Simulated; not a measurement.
**Stack of 2H-MoTe2 under 2H-WTe2, upper layer turned by 180° in a perpendicular field**

Wanted: the out-of-plane response of the stack of 2H-MoTe2 under 2H-WTe2, upper layer turned by 180°. A positive field points along +c.

Calculated with an electronic-structure code; plane-wave DFT, PBE-D3(BJ), built-in PAW.

### Step 1. The starting structure

The cell holds 6 atoms: 4 Te, 1 Mo and 1 W. Its edges and angles: a = 3.550 Å, b = 3.550 Å, c = 53.158 Å, α = 90.0°, β = 90.0°, γ = 120.0°. Regions: layer 1: 2H-MoTe2, 3 atoms (2 Te and 1 Mo); layer 2: 2H-WTe2, 3 atoms (2 Te and 1 W). Vacuum lies along c.

Coordinates:

```cif
data_structure
_symmetry_space_group_name_H-M 'P 1'
_symmetry_Int_Tables_number 1
_cell_length_a 3.5500
_cell_length_b 3.5500
_cell_length_c 53.1577
_cell_angle_alpha 90.000
_cell_angle_beta 90.000
_cell_angle_gamma 120.000
_cell_volume 580.17
loop_
_atom_site_label
_atom_site_type_symbol
_atom_site_fract_x
_atom_site_fract_y
_atom_site_fract_z
_atom_site_occupancy
Te1 Te 0.33333 0.66667 0.39599 1
Mo2 Mo 0.00000 0.00000 0.43149 1
Te3 Te 0.33333 0.66667 0.46699 1
Te4 Te 0.00000 0.00000 0.52907 1
W5 W 0.33333 0.66667 0.56654 1
Te6 Te 0.00000 0.00000 0.60401 1
```

### Step 2. Relaxing the slab

The starting cell is a guess, so the in-plane lattice and the atoms are relaxed first, with the slab cut off from its images along the normal.

input.yaml

```yaml
crystal:
  lattice:
    - [3.55, 0.0, 0.0]
    - [-1.775, 3.0743901834, 0.0]
    - [0.0, 0.0, 53.1577344721]
  atoms:
    - { symbol: Te, position: [0.3333333333, 0.6666666667, 0.3959912929] }
    - { symbol: Mo, position: [0.0, 0.0, 0.431490385] }
    - { symbol: Te, position: [0.3333333333, 0.6666666667, 0.4669894772] }
    - { symbol: Te, position: [0.0, 0.0, 0.5290688723] }
    - { symbol: W, position: [0.3333333333, 0.6666666667, 0.5665387897] }
    - { symbol: Te, position: [0.0, 0.0, 0.6040087071] }
  periodic: [true, true, false]
kpoints:
  mp_grid: { grid: [12, 12, 1] }
hamiltonian:
  xc: pbe
  dispersion: d3bj
scf:
  occupations: { method: fermi_dirac, width: 0.05 }
  convergence: { dr2_threshold: 1.0e-09 }
relax:
  f_tol: 0.004
  max_steps: 90
  cell: {}
output:
  write_potential: true
  write_density: true
  volumetric_format: npy
```

On the command line:

```sh
> dft run input.yaml --threads 4 --pin off --max-ram 6144MiB --backend cpu --events-out ev --progress --plain --runs-dir out
```

Numbers of over 12 decimals in the logs are rounded to 6 here.

What it wrote:

```text
Warning: relax.cell: scf.convergence.dr2_threshold = 1e-9 eV is looser than the 1.3530939749e-10 eV advised for a relaxation that steers and ends on the stress (1e-10 eV for each atom of the cell: 6, times the square of relax.cell.stress_2d_tol = 0.05 N/m over 21.1 Å (the atoms' height at the walk's start and 5 Å past either face), 2.374e-2 GPa, over a crystal's default 0.05). What an SCF threshold leaves in a stress goes as its square root, and in the free energy as the threshold itself, and one threshold admits the most on a small cell: [figures from the program's tests cut] Set scf.convergence.dr2_threshold to 1.3530939749e-10 eV or tighter. [rest of the remark cut]
Engine: dft, x86_64-unknown-linux-gnu
Pseudopotentials: kind: paw
Pseudopotential: Te, paw, valence charge 16, recommended cutoff 420 eV (normal), Te.paw
Pseudopotential: Mo, paw, valence charge 14, recommended cutoff 420 eV (normal), Mo.paw
Pseudopotential: W, paw, valence charge 14, recommended cutoff 420 eV (normal), W.paw
Functional definition: PBE
  parameter kappa = 0.804
  parameter beta = 0.066725
  exchange = pbe_x(kappa = kappa, mu = beta*pi^2/3)
  correlation = pbe_c(beta = beta)
Crystal: 6 atoms, lattice volume = 580.168 Å³
Basis set: ecut = 420 eV, 11247 PW (Γ), exchange–correlation on 48×48×720 points (8 copies of the dense FFT grid, shifted against one another)
Bands: 56, of which v1, the nominal top of the filled ones, is band 46 counted from 1 (45 counted from 0)
Symmetry: 6 space group operations
Space group: P3m1 (ITA 156), of the structure as read, at distance tolerance 8.3e-5 Å
k-points: 19 of 144 (time reversal used)
Non-local potential: Te, projectors of the file, l = 0: 2, l = 1: 2, l = 2: 2, l = 3: 2
Non-local potential: Mo, projectors of the file, l = 0: 3, l = 1: 2, l = 2: 2, l = 3: 1
Non-local potential: W, projectors of the file, l = 0: 3, l = 1: 2, l = 2: 2, l = 3: 1
PAW form: soft (Blöchl's): semilocal exchange-correlation on the pseudo side does not see the compensation charge
PAW one-centre angular grid: Te, 590 points (default); XC on 64 Gauss nodes
PAW one-centre angular grid: Mo, 590 points (default); XC on 64 Gauss nodes
PAW one-centre angular grid: W, 590 points (default); XC on 64 Gauss nodes
Initial density: superposition of atomic densities (neutral atoms: chi_scale 0, normalization atom), corrected by the library's trained network
Initial wavefunctions: pseudopotential atomic-orbital guess
Functional: x = pbe(κ = 0.804, μ = 0.219515), c = pbe(β = 0.066725)
SCF iter   1: F=—  HF=-43263.853127 eV  |F-HF|=—  |Δ(HF+E_count)|=         —  Δρ=2.46e-3  dr2=1.66e-1  ethr=1.77e-3  ⟨swp⟩=18.0  Hψ=6915  notcnv=0
preconditioner: auto → Resta (q_TF=auto, 2.007 Å⁻¹)  ε∞=2.7  [insulator: Δε(μ)=0.746 eV  Ē_g=7.007 eV  σ=0.050 eV  W_gap=1.00  n_scr=32 (ndim 8)  ℏωp=9.2 eV  f_vac=0.717  D(μ)=0.00/eV (n_scr^D=0)  ε∞_Penn≈2.7  vacuum switching on, ρ_ref=3.6e-3 e/Å³]
SCF iter   2: F=—  HF=-43263.876757 eV  |F-HF|=—  |Δ(HF+E_count)|=   2.36e-2  Δρ=2.45e-3  dr2=4.74e-1  ethr=1.80e-4  ⟨swp⟩=4.5  Hψ=2157  notcnv=0  defer=29  recentre
SCF iter   3: F=—  HF=-43263.845961 eV  |F-HF|=—  |Δ(HF+E_count)|=   3.08e-2  Δρ=1.61e-3  dr2=3.80e-2  ethr=1.80e-4  ⟨swp⟩=4.4  Hψ=1772  notcnv=0  defer=27
SCF iter   4: F=—  HF=-43263.849588 eV  |F-HF|=—  |Δ(HF+E_count)|=   3.63e-3  Δρ=7.20e-4  dr2=2.13e-2  ethr=4.13e-5  ⟨swp⟩=2.4  Hψ=1677  notcnv=0  defer=28
SCF iter   5: F=—  HF=-43263.849120 eV  |F-HF|=—  |Δ(HF+E_count)|=   4.68e-4  Δρ=3.16e-4  dr2=6.29e-4  ethr=2.31e-5  ⟨swp⟩=2.2  Hψ=1286  notcnv=0  defer=28
SCF iter   6: F=—  HF=-43263.849278 eV  |F-HF|=—  |Δ(HF+E_count)|=   1.58e-4  Δρ=1.83e-4  dr2=5.62e-4  ethr=6.83e-7  ⟨swp⟩=3.5  Hψ=1918  notcnv=0  defer=28
SCF iter   7: F=—  HF=-43263.849300 eV  |F-HF|=—  |Δ(HF+E_count)|=   2.18e-5  Δρ=6.96e-5  dr2=8.96e-5  ethr=6.11e-7  ⟨swp⟩=2.4  Hψ=1279  notcnv=0  defer=28
SCF iter   8: F=—  HF=-43263.849328 eV  |F-HF|=—  |Δ(HF+E_count)|=   2.76e-5  Δρ=3.30e-5  dr2=6.70e-6  ethr=9.74e-8  ⟨swp⟩=3.0  Hψ=1515  notcnv=0  defer=28
SCF iter   9: F=—  HF=-43263.849396 eV  |F-HF|=—  |Δ(HF+E_count)|=   6.85e-5  Δρ=3.02e-5  dr2=1.98e-5  ethr=7.28e-9  ⟨swp⟩=3.2  Hψ=2009  notcnv=0  defer=28
SCF iter  10: F=—  HF=-43263.849395 eV  |F-HF|=—  |Δ(HF+E_count)|=   9.13e-7  Δρ=1.82e-5  dr2=1.06e-5  ethr=7.28e-9  ⟨swp⟩=3.1  Hψ=1606  notcnv=0  defer=28
SCF iter  11: F=—  HF=-43263.849395 eV  |F-HF|=—  |Δ(HF+E_count)|=   6.75e-7  Δρ=7.63e-6  dr2=1.38e-6  ethr=7.28e-9  ⟨swp⟩=2.0  Hψ=1356  notcnv=0  defer=28
SCF iter  12: F=—  HF=-43263.849395 eV  |F-HF|=—  |Δ(HF+E_count)|=   3.97e-8  Δρ=1.83e-6  dr2=6.51e-8  ethr=1.50e-9  ⟨swp⟩=2.3  Hψ=1398  notcnv=0  defer=28
SCF iter  13: F=—  HF=-43263.849395 eV  |F-HF|=—  |Δ(HF+E_count)|=   7.71e-9  Δρ=1.03e-6  dr2=8.34e-8  ethr=7.08e-11  ⟨swp⟩=3.1  Hψ=1760  notcnv=0  defer=28
SCF iter  14: F=—  HF=-43263.849395 eV  |F-HF|=—  |Δ(HF+E_count)|=   4.34e-9  Δρ=3.55e-7  dr2=4.66e-9  ethr=7.08e-11  ⟨swp⟩=2.5  Hψ=1311  notcnv=0  defer=28
SCF iter  15: F=—  HF=-43263.849395 eV  |F-HF|=—  |Δ(HF+E_count)|=   3.67e-9  Δρ=1.99e-7  dr2=2.03e-9  ethr=5.07e-12  ⟨swp⟩=3.1  Hψ=1612  notcnv=0  defer=28
SCF iter  16: F=-43263.849395 eV  HF=-43263.849395 eV  |F-HF|=1.24e-10  |Δ(HF+E_count)|=  3.06e-10  Δρ=9.62e-8  dr2=7.88e-11  ethr=1.09e-12  ⟨swp⟩=11.5  Hψ=7030  notcnv=0
SCF 1 converged in 16 iterations: F = -43263.849395 eV  dr2 = 7.88e-11
  greatest PAW one-centre occupation: 1.000 electrons in one spin orbital (limit 2), on the W atom at site 4 (counted from 0), in its partial waves of l = 0
relax step   1: F+E_penalty+E_count = -43263.84939463 eV  Δ(F+E_penalty+E_count) = +0.000e0 eV  max|allowed force component| = 2.107e0 eV/Å  Δτ_max = 0.0000 Å  P = -9.039 N/m  Ω = 580.168 Å³  fix = [c, alpha, beta]  reactions: c -0.000 N/m  (16 SCF iters, accepted)
Crystal: 6 atoms, lattice volume = 571.703 Å³
Basis set: ecut = 420 eV, 11079 PW (Γ), exchange–correlation on 48×48×720 points (8 copies of the dense FFT grid, shifted against one another)
Initial density: handed on by an earlier stage of this run
Initial wavefunctions: those handed on with the density
iter 1 solved again at ethr=4.58e-4 eV; its pass at ethr=3.10e-3 eV (dr2=4.22e-1 eV) is discarded
SCF iter   1: F=—  HF=-43264.419408 eV  |F-HF|=—  |Δ(HF+E_count)|=         —  Δρ=5.98e-3  dr2=4.26e-1  ethr=4.58e-4  ⟨swp⟩=2.8  Hψ=6981  notcnv=0
preconditioner: auto → Resta (q_TF=auto, 2.012 Å⁻¹)  ε∞=2.6  [insulator: Δε(μ)=0.969 eV  Ē_g=7.427 eV  σ=0.050 eV  W_gap=1.00  n_scr=34 (ndim 8)  ℏωp=9.3 eV  f_vac=0.722  D(μ)=0.00/eV (n_scr^D=0)  ε∞_Penn≈2.6  vacuum switching on, ρ_ref=4.0e-3 e/Å³]
[...]
SCF iter   8: F=—  HF=-43264.395842 eV  |F-HF|=—  |Δ(HF+E_count)|=   3.36e-5  Δρ=3.24e-5  dr2=8.39e-6  ethr=5.37e-8  ⟨swp⟩=3.4  Hψ=1920  notcnv=0  defer=22
SCF iter   9: F=—  HF=-43264.395905 eV  |F-HF|=—  |Δ(HF+E_count)|=   6.30e-5  Δρ=1.68e-5  dr2=4.66e-6  ethr=9.12e-9  ⟨swp⟩=2.9  Hψ=1621  notcnv=0  defer=25
SCF iter  10: F=—  HF=-43264.395905 eV  |F-HF|=—  |Δ(HF+E_count)|=   9.51e-9  Δρ=5.50e-6  dr2=1.74e-7  ethr=5.07e-9  ⟨swp⟩=2.4  Hψ=1286  notcnv=0  defer=25
SCF iter  11: F=—  HF=-43264.395905 eV  |F-HF|=—  |Δ(HF+E_count)|=   1.65e-7  Δρ=1.77e-6  dr2=2.43e-8  ethr=1.89e-10  ⟨swp⟩=3.1  Hψ=2203  notcnv=0  defer=25
SCF iter  12: F=—  HF=-43264.395905 eV  |F-HF|=—  |Δ(HF+E_count)|=   1.07e-8  Δρ=6.22e-7  dr2=1.24e-8  ethr=2.64e-11  ⟨swp⟩=3.3  Hψ=2079  notcnv=0  defer=25
SCF iter  13: F=-43264.395905 eV  HF=-43264.395905 eV  |F-HF|=1.16e-10  |Δ(HF+E_count)|=   2.40e-9  Δρ=1.77e-7  dr2=6.99e-10  ethr=1.09e-12  ⟨swp⟩=11.8  Hψ=8986  notcnv=0
SCF 3 converged in 13 iterations: F = -43264.395905 eV  dr2 = 6.99e-10
  Residual-converged pass: ⟨swp⟩=1.1  Hψ=1157  notcnv=0  max |occ|·‖R‖ = 7.0e-9 eV (tolerance 1.0e-8 eV)  dr2=6.99e-10  dr2_onsite=2.03e-11  max |Δocc| = 4.7e-14
relax step   3: F+E_penalty+E_count = -43264.39590500 eV  Δ(F+E_penalty+E_count) = -3.901e-2 eV  max|allowed force component| = 1.341e-1 eV/Å  Δτ_max = 0.1937 Å  P = +0.501 N/m  Ω = 560.683 Å³  energy of the carried Pulay correction = +9.916e-4 eV  fix = [c, alpha, beta]  reactions: c +0.000 N/m  (13 SCF iters, accepted)
[...]
relax step   4: F+E_penalty+E_count = -43264.39869905 eV  Δ(F+E_penalty+E_count) = -2.794e-3 eV  max|allowed force component| = 2.659e-2 eV/Å  Δτ_max = 0.0164 Å  P = -0.131 N/m  Ω = 565.836 Å³  energy of the carried Pulay correction = +7.261e-4 eV  fix = [c, alpha, beta]  reactions: c -0.000 N/m  (11 SCF iters, accepted)
[...]
relax step   5: F+E_penalty+E_count = -43264.39892557 eV  Δ(F+E_penalty+E_count) = -2.265e-4 eV  max|allowed force component| = 8.676e-4 eV/Å  Δτ_max = 0.0059 Å  P = -0.019 N/m  Ω = 564.890 Å³  energy of the carried Pulay correction = +7.746e-4 eV  fix = [c, alpha, beta]  reactions: c -0.000 N/m  (10 SCF iters, accepted)
Initial wavefunctions: pseudopotential atomic-orbital guess (no wavefunctions were taken with the density)
iter 1 solved again at ethr=5.15e-8 eV; its pass at ethr=3.10e-3 eV (dr2=4.73e-5 eV) is discarded
SCF iter   1: F=—  HF=-43264.398049 eV  |F-HF|=—  |Δ(HF+E_count)|=         —  Δρ=1.95e-5  dr2=3.00e-7  ethr=5.15e-8  ⟨swp⟩=7.5  Hψ=12355  notcnv=0
preconditioner: auto → Resta (q_TF=auto, 2.016 Å⁻¹)  ε∞=2.6  [insulator: Δε(μ)=0.956 eV  Ē_g=7.497 eV  σ=0.050 eV  W_gap=1.00  n_scr=34 (ndim 8)  ℏωp=9.4 eV  f_vac=0.726  D(μ)=0.00/eV (n_scr^D=0)  ε∞_Penn≈2.6  vacuum switching on, ρ_ref=4.1e-3 e/Å³]
SCF iter   2: F=—  HF=-43264.398101 eV  |F-HF|=—  |Δ(HF+E_count)|=   5.16e-5  Δρ=9.83e-6  dr2=7.97e-8  ethr=3.26e-10  ⟨swp⟩=4.0  Hψ=3011  notcnv=0
SCF iter   3: F=—  HF=-43264.398101 eV  |F-HF|=—  |Δ(HF+E_count)|=   1.10e-7  Δρ=2.49e-6  dr2=7.30e-8  ethr=8.66e-11  ⟨swp⟩=3.0  Hψ=2122  notcnv=0
SCF iter   4: F=—  HF=-43264.398101 eV  |F-HF|=—  |Δ(HF+E_count)|=   3.65e-9  Δρ=1.35e-6  dr2=2.03e-8  ethr=7.94e-11  ⟨swp⟩=3.0  Hψ=1732  notcnv=0
SCF iter   5: F=—  HF=-43264.398101 eV  |F-HF|=—  |Δ(HF+E_count)|=  2.69e-10  Δρ=4.89e-7  dr2=3.26e-9  ethr=2.21e-11  ⟨swp⟩=2.8  Hψ=1424  notcnv=0
SCF iter   6: F=-43264.398101 eV  HF=-43264.398101 eV  |F-HF|=5.82e-11  |Δ(HF+E_count)|=  6.48e-10  Δρ=1.86e-7  dr2=1.53e-10  ethr=1.09e-12  ⟨swp⟩=16.3  Hψ=9517  notcnv=0
SCF 6 converged in 6 iterations: F = -43264.398101 eV  dr2 = 1.53e-10
relax step   6: F+E_penalty+E_count = -43264.39810080 eV  Δ(F+E_penalty+E_count) = +8.248e-4 eV  max|allowed force component| = 8.715e-4 eV/Å  Δτ_max = 0.0000 Å  P = -0.016 N/m  Ω = 564.890 Å³  fix = [c, alpha, beta]  reactions: c -0.000 N/m  stress off target by 1.61e-2 N/m on what of the cell is left free  SCF on the basis re-selected at this cell (its energy is not comparable with the rows above)  (6 SCF iters)
basis re-selected at this cell: Δ(F+E_penalty+E_count) = +8.248e-4 eV, ΔP = +0.003 N/m vs the last step (what re-selecting the basis moved, of the pressure what is left beyond the Pulay correction that the steps carried, after the strain that the cell walked since its last selection, with what the two solves' SCF thresholds leave and, on support functions, any second-order correction that the steps lacked; it is no m [...]
WARN: The output density's exchange-correlation potential varies sharply where the density is thin. Do not read a vacuum level from v_tot or v_xc, or from such a field of the output density. On a cell that repeats whose density bears no net charge and no dipole along the vacuum's axis use v_es (v_loc + v_h of the components); under efield.dipole_correction with no amplitude use v_es + v_field, which holds any externa [...]
SCF converged after 6 iterations
Free energy (F): -43264.398101 eV
Harris-Foulkes:  -43264.398101 eV  (|F-HF|=5.82e-11)
Internal energy: -43264.398091 eV  (E = F + TS)
E sigma→0 (E₀):  -43264.398096 eV
Entropy (-TS):   -0.000010 eV (-0.002 meV/atom)
Fermi energy:    -4.185652 eV
--- Per-component energies (eV) ---
  E_band       = -2766.574298
  E_kinetic    = 1618.570068
  E_local      = -650310.545915  (includes V_loc(G=0)·N_el)
  E_nonlocal   = -1094.611386
  E_hartree    = 324849.378060
  E_xc         = -949.138994
  E_vxc        = -886.641067  (∫ρ·V_xc dr)
  E_paw        = -30415.472166  (= ΣΔE_a)
  E_vpaw       = -1792.099898  (= ΣTr[D̂ρ^β])
  E_aug_tail   = -0.000704  (compensation charges beyond the density's cutoff)
  E_ewald      = 313040.242864
  E_disp       = -2.819917  (pairwise vdW)
  E_smearing   = -0.000010  (= −TS)
  E_closure    = 0.000000  (closes the sum)
  Σ components = -43264.398101   (vs F -43264.398101, Δ=0.00e0)
--- Forces (eV/Å), atoms counted from 1 ---
  atom   1  Te     0.00000000    -0.00000000     0.00014225
  atom   2  Mo     0.00000000     0.00000000    -0.00087177
  atom   3  Te     0.00000000    -0.00000000    -0.00058448
  atom   4  Te     0.00000000     0.00000000     0.00023993
  atom   5  W      0.00000000    -0.00000000     0.00026675
  atom   6  Te     0.00000000     0.00000000     0.00080575
  max |Σ_I F_I| component: 1.57e-6 eV/Å
--- 2D stress c σ (N/m, compression-positive) ---
       -0.016053       0.000000      -0.000000
       -0.000000      -0.016053      -0.000000
       -0.000000      -0.000000      -0.000000
  P = ½ c Tr σ = -0.0161 N/m
--- Band table (eV; the first three rows and the last of 19) ---
  k-point 0: bands = [... 42 lower, -5.5001, -5.5001, -5.4934, -4.6318, -1.6664, -1.6664, -1.4991, -1.4991, ... 6 higher]
  k-point 1: bands = [... 42 lower, -5.6297, -5.5119, -5.4380, -4.6849, -2.0464, -1.9177, -1.8295, -1.7500, ... 6 higher]
  k-point 2: bands = [... 42 lower, -5.8555, -5.5750, -5.4806, -5.0343, -2.7813, -2.6017, -2.4579, -2.1759, ... 6 higher]
  k-point 18: bands = [... 42 lower, -6.6148, -6.6054, -4.8733, -4.6540, -3.6130, -3.4504, -3.2177, -2.5192, ... 6 higher]
  the weakly bound empty levels are not read free of the cell's end (no_gap_told)
--- Relaxed structure (5 steps of the walk, 5 accepted, 1 SCFs on fresh bases) ---
  F+E_penalty+E_count = -43264.39810080 eV   max|allowed force component| = 8.715e-4 eV/Å   (the final SCF, on the basis selected at the relaxed cell)
  cell:  # Å, volume = 564.8902 Å³
    - [3.502946, -1.741342705945975e-18, 0]
    - [-1.751473, 3.033640, 0]
    - [0, 0, 53.1577344721]
  atoms:
    - { symbol: Te, position: [0.333333, 0.666667, 0.400362] }
    - { symbol: Mo, position: [5.0243112341202606e-18, -2.7755575615628914e-17, 0.434513] }
    - { symbol: Te, position: [0.333333, 0.666667, 0.468684] }
    - { symbol: Te, position: [1.387816168389746e-19, -2.7755575615628914e-17, 0.529152] }
    - { symbol: W, position: [0.333333, 0.666667, 0.563523] }
    - { symbol: Te, position: [-1.0232877962341203e-17, -2.7755575615628914e-17, 0.597853] }
```

Run time: 5.2 min. Hardware: 4 threads of Intel Xeon at 2.50GHz (Skylake/Cascade Lake), shared host; peak memory 1.3 GiB; 15 min of CPU time.

Relaxation path:

```
step  energy less that of the first step (eV)  largest force component (eV/Å)  volume (Å³)
   1                                   0.0000                          2.1071       580.17
   2                                  -0.5075                          0.2977       571.70
   3                                  -0.5465                          0.1341       560.68
   4                                  -0.5493                          0.0266       565.84
   5                                  -0.5495                          0.0009       564.89
  6*                                  -0.5487                          0.0009       564.89
```

Relaxation steps marked * repeat the geometry before them on a plane-wave basis chosen anew for their cell, so energy and pressure can jump there.

The run keeps the 6 symmetry operations that it works with, so distortions that break them were not tested.

```
cell as run  before  after  change
      a (Å)   3.550  3.503  -1.3 %
      b (Å)   3.550  3.503  -1.3 %
```

The atoms that moved most (Å, along periodic axes as changes of fractional coordinates times the final cell, across vacuum about the mean position):

```
atom     dx     dy      dz  length
 Te6  0.000  0.000  -0.327   0.327
 Te1  0.000  0.000   0.232   0.232
 Mo2  0.000  0.000   0.161   0.161
  W5  0.000  0.000  -0.160   0.160
 Te3  0.000  0.000   0.090   0.090
```

Final coordinates:

```xyz
6
Lattice="3.5029 0.0000 0.0000 -1.7515 3.0336 0.0000 0.0000 0.0000 53.1577" Properties=species:S:1:pos:R:3
Te    0.0000    2.0224   21.2823
Mo    0.0000    0.0000   23.0977
Te    0.0000    2.0224   24.9142
Te    0.0000    0.0000   28.1285
W     0.0000    2.0224   29.9556
Te    0.0000    0.0000   31.7805
```

The lattice constant a goes from 3.550 to 3.503 Å.

(Continued in part 2 of 2.)

[Logs are printed without paths, hosts, clocks, repeated set-up lines and the standing remarks that a program may print on its own settings, such as how far it seeks lower states.]

[Hosts, paths, dates, database ids (printed as entryN), source tags and the programs' standing remarks are cut or masked in the printed files.]

[Maps of the electrostatic potential energy from the program leave out the sawtooth potential of an applied field or a dipole correction, so their vacuum need not be flat; planar profiles and work functions include it.]
